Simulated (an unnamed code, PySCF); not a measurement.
Gas-phase reaction in SMILES: CC(C)=O → [CH2]C(C)=O + H atom (the C-H bond at the site shown breaks; other sites are not compared here)
Each molecule is optimised on its own at B3LYP-D3(BJ)/def2-TZVP (unnamed code), one conformer each, not searched for the lowest. Markedly spin-contaminated UHF reference, which strains HF, MP2 and, less, CCSD(T): [CH2]C(C)=O.
Geometry of the first species:
```
C
O 1 1.2088
C 1 1.5128 2 121.80
H 3 1.0873 1 110.09 2 0.36
H 3 1.0930 4 109.79 1 -121.49
H 3 1.0930 4 109.75 5 -117.13
C 1 1.5128 2 121.80 3 180.00
H 7 1.0873 1 110.09 2 0.36
H 7 1.0930 8 109.79 1 -121.49
H 7 1.0930 8 109.75 9 -117.13
```

Property: bond dissociation energy (enthalpy at 298 K, with B3LYP-D3(BJ) rigid-rotor harmonic-oscillator terms from PySCF), in eV. Cores are frozen in the correlated levels unless marked. UHF or UKS for open shells. No spin-orbit coupling. No relativistic terms. 

```
level                               program  bond dissociation energy (eV)
---------------------------  --------------  -----------------------------
HF/cc-pVDZ                          unnamed                           2.94
HF-D3(BJ)/def2-TZVPD          PySCF + dftd3                           3.08
revPBE-D4/def2-TZVPD        unnamed + dftd4                           3.93
B3LYP-D3(BJ)/def2-TZVPD     unnamed + dftd3                           4.05
PBE0/def2-TZVPD                     unnamed                           3.99
PBE0/def2-QZVPP                     unnamed                           4.00
CAM-B3LYP-D3(BJ)/def2-TZVPD  unnamed + dftd3                           4.09
MP2/STO-3G                          unnamed                           5.15
MP2/cc-pVDZ                         unnamed                           4.27
RI-MP2/cc-pVTZ                      unnamed                           4.43
CCSD/6-31G                          unnamed                           3.63
CCSD/cc-pVDZ                        unnamed                           3.97
CCSD(T)/STO-3G                      unnamed                           4.73
CCSD(T)/6-31G                       unnamed                           3.66
```
